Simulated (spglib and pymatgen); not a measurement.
# Cs2As2Pd: a form to analyse

Space group Cmcm (No. 63); a = 7.088 Å, b = 15.244 Å, c = 6.382 Å, α = 90.00°, β = 90.00°, γ = 90.00°

| atom | site | symmetry | x | y | z |
|---|---|---|---|---|---|
| Cs | 4c | m2m | 0.0000 | 0.2081 | 0.2500 |
| Cs | 4c | m2m | 0.0000 | 0.5862 | 0.2500 |
| As | 8g | ..m | 0.3306 | 0.3996 | 0.2500 |
| Pd | 4a | 2/m.. | 0.0000 | 0.0000 | 0.0000 |

Problem. List the spots of the zero-order Laue zone for the beam along [110].

Solution. one of each Friedel pair, out to 0.62 1/Å (kinematic intensities, thin crystal, no double diffraction; above 0.5 % of the strongest):

| hkl | g (1/Å) | d (Å) | I (%) |
|---|---|---|---|
| 1 -1 0 | 0.156 | 6.427 | 6.4 |
| 002 | 0.313 | 3.191 | 100 |
| 2 -2 1 | 0.348 | 2.870 | 56 |
| 2 -2 -1 | 0.348 | 2.870 | 56 |
| 1 -1 2 | 0.350 | 2.858 | 11 |
| 1 -1 -2 | 0.350 | 2.858 | 11 |
| 2 -2 2 | 0.442 | 2.264 | 19 |
| 2 -2 -2 | 0.442 | 2.264 | 19 |
| 3 -3 0 | 0.467 | 2.142 | 2.5 |
| 3 -3 1 | 0.492 | 2.031 | 2.5 |
| 3 -3 -1 | 0.492 | 2.031 | 2.5 |
| 3 -3 2 | 0.562 | 1.779 | 7.5 |
| 3 -3 -2 | 0.562 | 1.779 | 7.5 |
| 2 -2 3 | 0.564 | 1.774 | 24 |
| 2 -2 -3 | 0.564 | 1.774 | 24 |
| 4 -4 0 | 0.622 | 1.607 | 7.2 |

Structure: Materials Project mp-8857, relaxed with DFT. (spglib and pymatgen; tolerance 0.01 Å.)
